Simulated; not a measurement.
# 1T-HgClI monolayer in a perpendicular field, part 2 of 2

Wanted: the out-of-plane response of the 1T-HgClI monolayer. A positive field points along +c.

Plane-wave DFT, PBE-D3(BJ), built-in PAW.

So far. Step 2 (Relaxation): The lattice constant a goes from 3.451 to 4.135 Å.

### Step 3. Single point, field 0

A sawtooth potential applies the field, turning back in the middle of the vacuum. With the dipole correction the typed value is the field outside the slab. The induced dipole is small, so the SCF threshold is tight.

The cell differs from the one that the last finished run ended in (c 36.806 → 21.203 Å).

input.yaml

```yaml
crystal:
  lattice:
    - [4.1346509431, 0.0, 0.0]
    - [-2.0673254715, 3.5807127525, 0.0]
    - [0.0, 0.0, 21.2029067894]
  atoms:
    - { symbol: I, position: [0.6666666667, 0.3333333333, 0.4244701016] }
    - { symbol: Hg, position: [0.0, 0.0, 0.5095870319] }
    - { symbol: Cl, position: [0.3333333333, 0.6666666667, 0.5755298984] }
kpoints:
  mp_grid: { grid: [18, 18, 1] }
  band_path:
    path: [[0, 0, 0], [0.5, 0, 0], [0.33333333, 0.33333333, 0], [0, 0, 0]]
    npoints: 16
hamiltonian:
  xc: pbe
  dispersion: d3bj
scf:
  occupations: { method: fermi_dirac, width: 0.02585 }
  convergence: { dr2_threshold: 1.0e-10 }
efield:
  axis: 3
  dipole_correction: true
  ramp_position: 0.97
  ramp_width: 0.06
  amplitude: 0
output:
  dos: { projected: true, e_range: [-6, 5] }
  write_potential: true
  write_density: true
  volumetric_format: npy
  elf: true
```

The run is started by

```console
$ dft run input.yaml --threads 2 --pin off --max-ram 3072MiB --backend cpu --events-out ev --progress --plain --runs-dir out
```

Numbers of over 12 decimals in the logs are rounded to 6 here.

Log:

```text
[...]
Crystal: 3 atoms, lattice volume = 313.909 Å³
Basis set: ecut = 420 eV, 6023 PW (Γ)
Bands: 27, of which v1, the nominal top of the filled ones, is band 22 counted from 1 (21 counted from 0)
Symmetry: 6 space group operations
[...]
k-points: 37 of 324 (time reversal used)
[...]
SCF iter   1: F=—  HF=-22407.609126 eV  |F-HF|=—  |Δ(HF+E_count)|=         —  Δρ=1.39e-3  dr2=5.76e-2  ethr=1.77e-3  p=-0.107 e·Å  D=-6.16e-2 V/Å  ΔV_dip=1.31 eV  dr2_dipole=1.62e-2  V_vac-E_F(+/−)=6.31/5.00 eV  ⟨swp⟩=13.7  Hψ=6573  notcnv=0
efield: sawtooth ramp at fractional position 0.9700 (set: `efield.ramp_position`, or a place that a band, a saddle search or an elastic batch's reference lends), width 0.0600; the density the first Hamiltonian is built on has a dipole p = -0.107 e·Å; the dipole correction subtracts the counter field D = -6.16e-2 V/Å, which shifts the + side's vacuum level by +1.31 eV against the − side's; the planar-averaged density in the ramp window peaks in size at 9.1e-6 e/Å³
[...]
SCF iter   2: F=—  HF=-22407.609565 eV  |F-HF|=—  |Δ(HF+E_count)|=   4.40e-4  Δρ=1.59e-3  dr2=5.15e-2  ethr=1.31e-4  p=-0.043 e·Å  D=-2.48e-2 V/Å  ΔV_dip=0.52 eV  dr2_dipole=1.12e-2  V_vac-E_F(+/−)=5.81/5.29 eV  ⟨swp⟩=4.1  Hψ=2087  notcnv=0  defer=37
[...]
SCF iter  10: F=-22407.601257 eV  HF=-22407.601257 eV  |F-HF|=7.28e-12  |Δ(HF+E_count)|=  1.27e-10  Δρ=7.61e-8  dr2=1.75e-11  ethr=1.00e-12  p=-0.065 e·Å  D=-3.76e-2 V/Å  ΔV_dip=0.80 eV  dr2_dipole=2.31e-13  V_vac-E_F(+/−)=5.93/5.13 eV  ⟨swp⟩=11.3  Hψ=3424  notcnv=0
SCF 1 converged in 10 iterations: F = -22407.601257 eV  dr2 = 1.75e-11
[...]
NSCF: frozen V_eff on 49 k-points
efield: sawtooth ramp at fractional position 0.9700 (kept from the solve that this one continues, or follows in the run), width 0.0600; the density the first Hamiltonian is built on has a dipole p = -0.065 e·Å; the dipole correction subtracts the counter field D = -3.76e-2 V/Å, which shifts the + side's vacuum level by +0.80 eV against the − side's; the planar-averaged density in the ramp window peaks in size at 8.1e-6 e/Å³
[...]
SCF converged after 10 iterations
Free energy (F): -22407.601257 eV
[...]
Internal energy: -22407.601257 eV  (E = F + TS)
E sigma→0 (E₀):  -22407.601257 eV
Fermi energy:    -1.846658 eV
Dipole field:    D = -0.037592 V/Å  (p = -0.065214 e·Å, saw-weighted, corrected)
Work function:   Φ+ = 5.9299 eV   Φ− = 5.1328 eV
Levels:          The Fermi level and band energies are counted from a zero that moves with the ramp; work functions are not
[...]
--- Band table (eV; the first three rows and the last of 37) ---
  k-point 0: bands = [... 18 lower, -4.2430, -4.1841, -2.6423, -2.6423, -1.0524, 2.0153, 2.9565, 3.7087, ... 1 higher]
  k-point 1: bands = [... 18 lower, -4.2574, -4.1686, -2.7722, -2.6621, -0.9752, 2.1394, 2.9675, 3.7252, ... 1 higher]
  k-point 2: bands = [... 18 lower, -4.3008, -4.1283, -3.0917, -2.7159, -0.7997, 2.4312, 2.9760, 3.7134, ... 1 higher]
  k-point 36: bands = [... 18 lower, -5.2252, -5.1224, -3.8286, -3.3156, -0.5664, 3.3936, 4.0568, 4.7605, ... 1 higher]
```

It took 26 s on 2 threads of Arm Neoverse V1, shared host; peak memory 0.71 GiB; 52 s of CPU time.

The column dr2 measures how far the density is from self-consistency, as an energy; F and HF (Harris–Foulkes) agree once it is small.

This step gave:

| Quantity | Value |
| --- | --- |
| gap on the k-mesh | 1.590 eV |
| dipole along the normal | -0.06521 e·Å |
| gap along the path | 1.590 eV |
| smallest direct gap along the path | 1.590 eV |
| step between the vacuum levels | 0.7971 eV |
| ionisation energy, upper face | 6.725 eV |
| electron affinity, upper face | 5.136 eV |
| ionisation energy, lower face | 5.928 eV |
| gap, the smaller of path and mesh | 1.590 eV |

Running mean over a fixed 2.5 Å (it still follows the layers) of the planar mean; the ramp of the sawtooth is left out. The electron's electrostatic potential energy less the Fermi level by z:

z (Å), electron's electrostatic potential energy less the Fermi level (eV) and a bar from the least value:
```
     2.94       5.13 ############################
     3.39       5.13 ############################
     3.83       5.13 ############################
     4.12       5.13 ############################
     4.56       5.13 ############################
     5.01       5.13 ############################
     5.45       5.12 ############################
     5.89       5.10 ############################
     6.18       5.06 ###########################
     6.63       4.87 ###########################
     7.07       4.21 #########################
     7.51       3.09 ######################
     7.95       1.99 ##################
     8.39       0.75 ###############
     8.69      -0.05 #############
     9.13      -1.34 #########
     9.57      -2.65 #####
    10.01      -3.48 ##
    10.45      -3.93 #
    10.75      -4.10 #
    11.19      -4.32 
    11.63      -3.75 ##
    12.07      -1.94 #######
    12.52       0.08 #############
    12.81       1.24 ################
    13.25       2.86 #####################
    13.69       4.49 ##########################
    14.14       5.54 #############################
    14.58       5.84 ##############################
    15.02       5.91 ##############################
    15.31       5.92 ##############################
    15.75       5.93 ##############################
    16.20       5.93 ##############################
    16.64       5.93 ##############################
    17.08       5.93 ##############################
    17.37       5.93 ##############################
    17.82       5.93 ##############################
    18.26       5.93 ##############################
```

The density of states has structure finer than the step of the table below, so its rows give means over 0.2 eV, whole bins alone (the curve runs from -6 to 2.79 eV). Peaks (eV: height): -5.17: 9.81, -2.88: 8.83, -2.25: 6.40, -1.81: 8.24, -1.56: 6.52, -1.48: 15.1, 1.31: 7.64.

The density of states by energy, zero at the Fermi level of the run, which the smearing sets inside the gap; means over each step:

```
energy (eV)  density of states (states/eV a cell)
       -5.6                                     0
       -5.4                                 0.695
       -5.2                                  5.04
       -5.0                                  2.42
       -4.8                                  1.66
       -4.6                                 0.312
       -4.4                                     0
       -4.2                                     0
       -4.0                                  1.37
       -3.8                                  2.01
       -3.6                                  2.45
       -3.4                                  3.10
       -3.2                                  3.43
       -3.0                                  4.65
       -2.8                                  5.40
       -2.6                                  3.40
       -2.4                                  2.45
       -2.2                                  1.58
       -2.0                                 0.664
       -1.8                                  5.54
       -1.6                                  4.28
       -1.4                                  4.60
       -1.2                                  3.19
       -1.0                                  1.69
       -0.8                                 0.571
       -0.6                                     0
       -0.4                                     0
       -0.2                                     0
        0.0                                     0
        0.2                                     0
        0.4                                     0
        0.6                                     0
        0.8                                 0.715
        1.0                                  2.17
        1.2                                  4.85
        1.4                                  1.98
        1.6                                     0
```

Projected DOS per atom over height of the atomic layer and energy from the Fermi level. Layers: I Hg Cl from below.

Values in states/eV, 22 rows by 3 columns, each cell a mean:
```
0.00 0.00 0.00
0.00 0.00 0.00
0.00 0.00 0.00
0.69 1.23 0.47
0.64 1.25 0.47
0.01 0.03 0.01
0.00 0.00 0.00
0.00 0.00 0.00
0.02 0.00 0.00
1.56 0.10 0.14
2.95 0.31 0.81
2.51 0.32 1.12
0.52 0.03 0.77
0.87 0.15 2.48
1.36 0.17 3.28
0.90 0.13 1.67
0.89 0.08 1.10
0.12 0.00 0.13
0.16 0.22 0.14
0.71 1.46 0.91
0.26 0.68 0.41
0.00 0.00 0.00
```
Columns: height of the atomic layer (Å) from 9 to 12.2 (not evenly spaced); rows upwards: energy from the Fermi level (eV) from -5.96 to 2.77.

Electronic bands along the path, in eV, zero at the Fermi level of the run, which the smearing sets inside the gap:

```
  point  band 19  band 20  band 21  band 22  band 23  band 24  band 25  band 26
      Γ    -2.40    -2.34    -0.80    -0.80     0.79     3.86     4.80     5.56
halfway    -2.67    -2.41    -1.88    -1.06     1.30     4.35     5.32     6.02
      M    -3.03    -2.90    -1.56    -1.21     0.80     4.39     5.86     6.36
halfway    -3.29    -2.92    -1.71    -1.49     1.10     5.06     5.82     6.28
      K    -3.38    -3.28    -1.98    -1.47     1.28     5.24     5.90     6.61
halfway    -3.06    -2.39    -1.79    -1.36     1.38     4.83     5.26     6.15
      Γ    -2.40    -2.34    -0.80    -0.80     0.79     3.86     4.80     5.56
```

Valence density in the ca plane at fractional y = 0.000, with atoms of Hg within 0.2 Å of it. It is the smooth field of the valence electrons, not physical close to the nuclei.

Ten steps, logarithmic in the rise over the least value, from '0' (0 e/Å³) to '9' (15 e/Å³), each cell a mean:
```
00000000000000001258986310000000000000000000
00000000000000001136764210000000000000000000
00000000000000111123332110000000000000000000
00000000000001111111111111000000000000000000
00000000000001222110001111000000000000000000
00000000000001222110001111100000000000000000
00000000000001122111111111000000000000000000
00000000000000111112221110000000000000000000
00000000000000011124553100000000000000000000
00000000000000001247886210000000000000000000
00000000000000001269997310000000000000000000
```
Columns run along c (16.0 Å, from fractional 0.17 to 0.92 of the cell), rows up along a (4.1 Å). Atoms in or near the plane, at fractional coordinates: Hg at (0.51, 0.00).

Electrostatic potential energy in the ca plane at fractional y = 0.000, with atoms of Hg within 0.2 Å of it. With pseudopotentials it is smooth inside the atoms' cores, unlike the true potential.

Ten even steps from '0' (-35 eV) to '9' (4 eV), each cell a mean:
```
99999999999999999710000689999999999999999999
99999999999999999851003799999999999999999999
99999999999999999886567899999999999999999999
99999999999999888888889999999999999999999999
99999999999998878899999999999999999999999999
99999999999998877899999999999999999999999999
99999999999999888899999999999999999999999999
99999999999999988888778999999999999999999999
99999999999999999873236899999999999999999999
99999999999999999730001689999999999999999999
99999999999999998710000589999999999999999999
```
Columns run along c (16.0 Å, from fractional 0.17 to 0.92 of the cell; values clipped at the 3rd and 97th percentile), rows up along a (4.1 Å). Atoms in or near the plane, at fractional coordinates: Hg at (0.51, 0.00).

ELF in the ca plane at fractional y = 0.000, with atoms of Hg within 0.2 Å of it. It is the smooth field of the valence electrons, not physical close to the nuclei.

Ten even steps from '0' (0.00) to '9' (0.76), each cell a mean:
```
00000000000000000000124677642100000000000000
00000000000000000111223566531000000000000000
00000000000000012456532333222221000000000000
00000000000000135789864221135654200000000000
00000000000000247999986211268876310000000000
00000000000000257999996200368886310000000000
00000000000000146899985211246775310000000000
00000000000000024677753222223432100000000000
00000000000000001233322455421110000000000000
00000000000000000001124677642000000000000000
00000000000000000000124688652100000000000000
```
Columns run along c (16.0 Å, from fractional 0.09 to 0.84 of the cell), rows up along a (4.1 Å). Atoms in or near the plane, at fractional coordinates: Hg at (0.51, 0.00).

The gap is 1.59 eV, with the valence edge 6.73 eV and the conduction edge 5.14 eV under the upper vacuum level. Spin-orbit coupling, left out in this run, matters for the bands of elements this heavy.

### Step 4. Atoms held, field 0.1 V/Å

input.yaml: that of step 3 with these lines changed.

```diff
@@ -25,5 +25,4 @@
   ramp_width: 0.06
-  amplitude: 0
+  amplitude: 0.1
 output:
-  dos: { projected: true, e_range: [-6, 5] }
   write_potential: true
@@ -31,2 +30 @@
   volumetric_format: npy
-  elf: true
```

Log:

```text
[...]
Crystal: 3 atoms, lattice volume = 313.909 Å³
Basis set: ecut = 420 eV, 6023 PW (Γ)
Bands: 27, of which v1, the nominal top of the filled ones, is band 22 counted from 1 (21 counted from 0)
Symmetry: 6 space group operations
[...]
k-points: 37 of 324 (time reversal used)
[...]
k-point 0: bands = [... 18 lower, -4.2453, -4.1963, -2.6746, -2.6746, -1.0738, 1.9858, 2.6693, 3.6426, ... 1 higher]
  k-point 1: bands = [... 18 lower, -4.2598, -4.1800, -2.8044, -2.6943, -0.9963, 2.1083, 2.6911, 3.6527, ... 1 higher]
  k-point 2: bands = [... 18 lower, -4.3035, -4.1400, -3.1236, -2.7478, -0.8202, 2.3953, 2.7412, 3.6052, ... 1 higher]
  k-point 36: bands = [... 18 lower, -5.2378, -5.1406, -3.8459, -3.3440, -0.5871, 3.3586, 4.0244, 4.7282, ... 1 higher]
[key lines of the parts left out:]
SCF converged after 11 iterations
Free energy (F): -22407.596724 eV
Fermi energy:    -1.873201 eV
Dipole field:    D = -0.014658 V/Å  (p = -0.025428 e·Å, saw-weighted, corrected)
```

Elapsed: 27 s, on 2 threads; peak memory 0.69 GiB; 53 s of CPU time.

The dipole is -0.0254 e·Å, 0.0398 e·Å from its value without field, and the gap 1.601 eV.

### Step 5. Atoms held, field -0.1 V/Å

input.yaml: that of step 4 with these lines changed.

```diff
@@ -25,3 +25,3 @@
   ramp_width: 0.06
-  amplitude: 0.1
+  amplitude: -0.1
 output:
```

Log:

```text
[...]
Crystal: 3 atoms, lattice volume = 313.909 Å³
Basis set: ecut = 420 eV, 6023 PW (Γ)
Bands: 27, of which v1, the nominal top of the filled ones, is band 22 counted from 1 (21 counted from 0)
Symmetry: 6 space group operations
[...]
k-points: 37 of 324 (time reversal used)
[...]
k-point 0: bands = [... 18 lower, -4.2416, -4.1728, -2.6107, -2.6107, -1.0323, 2.0385, 3.2148, 3.4536, ... 1 higher]
  k-point 1: bands = [... 18 lower, -4.2559, -4.1577, -2.7407, -2.6306, -0.9554, 2.1624, 3.2136, 3.4791, ... 1 higher]
  k-point 2: bands = [... 18 lower, -4.2990, -4.1173, -3.0605, -2.6847, -0.7804, 2.4512, 3.1761, 3.5658, ... 1 higher]
  k-point 36: bands = [... 18 lower, -5.2139, -5.1050, -3.8116, -3.2877, -0.5466, 3.4265, 4.0864, 4.7844, ... 1 higher]
[key lines of the parts left out:]
SCF converged after 11 iterations
Free energy (F): -22407.609766 eV
Fermi energy:    -1.820973 eV
Dipole field:    D = -0.060502 V/Å  (p = -0.104957 e·Å, saw-weighted, corrected)
```

Run time: 27 s. Hardware: 2 threads; peak memory 0.69 GiB; 54 s of CPU time.

The dipole is -0.105 e·Å, -0.0397 e·Å from its value without field, and the gap 1.578 eV.

### Step 6. Response, atoms held

This step: plane-wave DFT, PBE-D3(BJ), built-in PAW; response to a field along the normal, atoms held.

The dipoles give the slope, and the difference of two potentials shows where the field is screened.

Numbers from this step:

```yaml
equivalent_conductor_thickness_p_eps_0ae: 4.860 Å
distance_between_the_outer_atoms: 3.203 Å
```

The dipole of the cell by applied field:

```
applied field (V/Å)  dipole of the cell (e·Å)
            -0.1000                    -0.105
             0.0000                   -0.0652
             0.1000                   -0.0254
```

Local field over the applied field, running mean. From the potentials at -0.1 and 0.1 V/Å; running mean over 2.5 Å. The local field over applied field by z:

z (Å), local field over applied field and a bar:
```
     4.12      0.999 ##############################
     4.56      0.998 ##############################
     5.01      0.995 ##############################
     5.45      0.987 ##############################
     5.89      0.967 #############################
     6.33      0.922 ###########################
     6.77      0.836 #########################
     7.21      0.708 ####################
     7.66      0.557 ###############
     8.10      0.401 ##########
     8.54      0.258 ######
     8.98      0.151 ##
     9.42      0.100 
     9.87      0.091 
    10.31      0.098 
    10.90      0.122 #
    11.34      0.157 ##
    11.78      0.213 ####
    12.22      0.304 #######
    12.66      0.430 ###########
    13.10      0.574 ################
    13.55      0.715 #####################
    13.99      0.837 #########################
    14.43      0.924 ###########################
    14.87      0.969 #############################
    15.31      0.989 ##############################
    15.75      0.996 ##############################
    16.20      0.999 ##############################
    16.64      1.000 ##############################
    17.08      1.000 ##############################
```

Electrons, planar mean, per unit field. Table of induced electron density by z:

z (Å), induced electron density (e/Å³ per V/Å) and a bar from the least value:
```
     4.12    0.00000 ##############
     4.42    0.00000 ##############
     4.86    0.00001 ##############
     5.15    0.00003 ##############
     5.60    0.00008 ##############
     5.89    0.00015 ###############
     6.18    0.00029 ###############
     6.63    0.00069 #################
     6.92    0.00119 ###################
     7.21    0.00193 #######################
     7.66    0.00322 #############################
     7.95    0.00347 ##############################
     8.39    0.00182 ######################
     8.69    0.00127 ####################
     8.98    0.00076 #################
     9.42    0.00007 ##############
     9.72   -0.00022 #############
    10.01   -0.00073 ##########
    10.45   -0.00072 ##########
    10.75   -0.00027 #############
    11.19    0.00050 ################
    11.48    0.00013 ##############
    11.78   -0.00057 ###########
    12.22   -0.00137 #######
    12.52   -0.00196 #####
    12.81   -0.00286 
    13.25   -0.00295 
    13.55   -0.00206 ####
    13.99   -0.00093 #########
    14.28   -0.00050 ###########
    14.58   -0.00026 #############
    15.02   -0.00009 #############
    15.31   -0.00004 ##############
    15.61   -0.00002 ##############
    16.05   -0.00001 ##############
    16.34    0.00000 ##############
    16.79    0.00000 ##############
    17.08    0.00000 ##############
```

The smaller of the gaps on the path and on the k-mesh, counted as 0 under 0.03 eV. Table of gap by applied field:

```
applied field (V/Å)  gap (eV)
            -0.1000      1.58
             0.0000      1.59
             0.1000      1.60
```

By hand: between -0.1 and 0.1 V/Å the dipole changes by 0.07953 e·Å, a slope of 0.3976 e·Å²/V. A perfect conductor of thickness t has p = ε₀AEt, so t = 180.95 × 0.3976 / 14.805 = 4.86 Å (e/ε₀ = 180.95 V·Å, A in Å²).

The induced dipole is that of a conductor 4.86 Å thick.

### Step 7. Results

```json
{
  "gap without field": "1.59 eV",
  "ionisation energy, upper face": "6.73 eV",
  "electron affinity, upper face": "5.14 eV",
  "step between the vacuum levels": "0.797 eV",
  "equivalent conductor thickness, atoms held": "4.86 Å"
}
```

The induced dipole equals that of a perfect conductor 4.86 Å thick, while the outer atoms lie 3.20 Å apart; an out-of-plane ε follows only once a thickness t is chosen, by 1 − 1/ε = 4.86 Å / t. The two faces differ: the vacuum level above lies 0.80 eV higher than the one below. The gap goes from 1.59 eV to 1.58 eV at -0.1 V/Å. Semilocal functionals give gaps that are too small, and excitons are not included. Spin-orbit coupling is left out, which matters for the bands of elements this heavy.

[Logs are printed without paths, hosts, clocks, repeated set-up lines and the standing remarks that a program may print on its own settings, such as how far it seeks lower states.]

[Hosts, paths, dates, database ids (printed as entryN), source tags and the programs' standing remarks are cut or masked in the printed files.]

[Maps of the electrostatic potential energy from the program leave out the sawtooth potential of an applied field or a dipole correction, so their vacuum need not be flat; planar profiles and work functions include it.]

[The density of states shown here was stored with 400 of the rows of the run's finer table, so its peaks can read low, often by over a quarter, or be missed, and its means over a window can be off by a tenth or more.]
